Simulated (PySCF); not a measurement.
Gas-phase reaction: 2 GeO + CO₂ = 2 GeO₂ + C

Method: PySCF energies plus ideal-gas RRHO corrections (1 bar). † marks an energy on the PBE0/def2-TZVP geometry and frequencies; other levels use their own. CCSD(T) freezes the core. 6-31G* has spherical d functions here. Open shells (unrestricted): C (multiplicity 3); the rest are closed-shell singlets. Spin-orbit splitting is ignored; it lowers the true energy and changes the entropy of C. B3LYP is the form with VWN-RPA correlation. Ge: all electrons, no relativistic terms. GeO₂: computed as isolated molecules; such fragments, hydroxides, amides, oligomers or adducts are transient or little studied in the gas. CCSD(T) isn't extrapolated to the basis-set limit. Warning, large T1 diagnostic: GeO, GeO₂ (CCSD(T)/def2-TZVPP†).

CCSD(T)/def2-TZVPP† gives ΔH°(298 K) = 974 kJ.

**Question.** What do PBE/def2-SVP, B3LYP/6-31G*, PBE0/def2-TZVP give?

**Answer.** PBE/def2-SVP: 1084 kJ; B3LYP/6-31G*: 1087 kJ; PBE0/def2-TZVP: 1026 kJ. For scale, ΔH°(298 K) is 974 kJ at this level, 1041 kJ at ωB97M-V/def2-TZVP†, and runs from 931 to 1268 kJ over the 20 levels computed.
